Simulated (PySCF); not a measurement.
Si(AsH2)(F)2(Me) (CH₅AsF₂Si), SMILES [AsH2][Si](F)(C)F. Atoms are numbered in the order given.

```xyz
10

C      1.5391    -1.7981     0.0000
Si    -0.0657    -0.8633     0.0000
F     -0.9325    -1.3141    -1.2993
F     -0.9325    -1.3141     1.2993
As     0.0208     1.5015     0.0000
H      2.1336    -1.5491    -0.8927
H      1.3463    -2.8833     0.0000
H      2.1336    -1.5491     0.8927
H      1.0850     1.4805     1.1014
H      1.0850     1.4805    -1.1014
```

Geometry: B3LYP-D3(BJ)/def2-SVP. The structure was generated by enumeration, and PubChem lists no compound with its InChIKey, so it may never have been made.

These are PySCF 2.14.0 with TDDFT-PBE/def2-SVPD values and carry that method's errors.

Vertical excitations. Gas-phase values at a fixed geometry. State labels are in the subgroup Cs.

Q: Estimate the UV-visible absorptions. (Estimate from the structure and the level; the computed values follow.)

A: 
| state | symmetry | energy (eV) | λ (nm) | f | main pairs |
|---|---|---|---|---|---|
| S1 | A' | 6.03 | 205 | 0.049 | HOMO→LUMO+1 90 % |
| S2 | A" | 6.06 | 204 | 0.004 | HOMO→LUMO 97 % |
| S3 | A' | 6.88 | 180 | 0.303 | HOMO→LUMO+2 76 % |
| S4 | A" | 7.01 | 177 | 0.007 | HOMO→LUMO+3 79 %, HOMO−1→LUMO 20 % |
| S5 | A' | 7.20 | 172 | 0.007 | HOMO→LUMO+4 72 %, HOMO−1→LUMO+1 24 % |
| S6 | A' | 7.27 | 171 | 0.079 | HOMO→LUMO+5 70 %, HOMO−1→LUMO+1 23 % |
| S7 | A' | 7.37 | 168 | 0.066 | HOMO−1→LUMO+1 43 %, HOMO→LUMO+4 23 %, HOMO→LUMO+5 17 %, HOMO−1→LUMO+2 14 % |
| S8 | A" | 7.72 | 161 | 0.045 | HOMO−1→LUMO 63 %, HOMO→LUMO+3 15 % |
| S9 | A' | 7.72 | 161 | 0.151 | HOMO−1→LUMO+2 77 % |
| S10 | A" | 8.22 | 151 | 0.004 | HOMO−1→LUMO+3 93 % |
| T1 | A' | 5.49 | 226 | 0 | HOMO→LUMO+1 57 %, HOMO→LUMO+2 42 % |
| T2 | A" | 5.52 | 225 | 0 | HOMO→LUMO 96 % |
| T3 | A' | 5.85 | 212 | 0 | HOMO→LUMO+2 56 %, HOMO→LUMO+1 42 % |
| T4 | A" | 6.44 | 193 | 0 | HOMO→LUMO+3 62 %, HOMO−1→LUMO 33 % |
Triplets are in the Tamm–Dancoff approximation, which puts them higher than full response would, so one can lie above its singlet here.
